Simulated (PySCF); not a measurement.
Homolysis of single bonds, series Si F-Cl. Isolated molecules, 0 K electronic values unless said otherwise. Strings in code marks are SMILES.

Level of theory: PBE-D3(BJ)/def2-TZVP // B3LYP-D3(BJ)/def2-TZVP (PySCF 2.14.0). Excitations are Tamm–Dancoff values on a coarser integration grid. The basis has no diffuse functions, so Rydberg states are missing or too high.

```tsv
species	S1 excitation (TDA) (eV)	S1 oscillator strength	LUMO (eV)	HOMO (eV)	dipole moment (D)
whole molecule (`F[Si](F)(F)F`)	10.10	[?]	-0.60	[?]	0.00
radical fragment (`[Si](F)(F)F`)	–	–	–	–	[?]
whole molecule (`F[Si](F)(F)Cl`)	[?]	0.017	-0.77	-8.90	0.60
radical fragment (`F[Si](Cl)F`)	–	–	–	–	0.90
whole molecule (`Cl[Si](Cl)(Cl)Cl`)	6.51	0.000	-1.74	-8.11	0.00
```

Some entries are withheld; supply them.


- whole molecule (`F[Si](F)(F)F`), S1 oscillator strength: 0.000
- whole molecule (`F[Si](F)(F)F`), HOMO (eV): -10.58
- radical fragment (`[Si](F)(F)F`), dipole moment (D): 1.03
- whole molecule (`F[Si](F)(F)Cl`), S1 excitation (TDA) (eV): 8.34
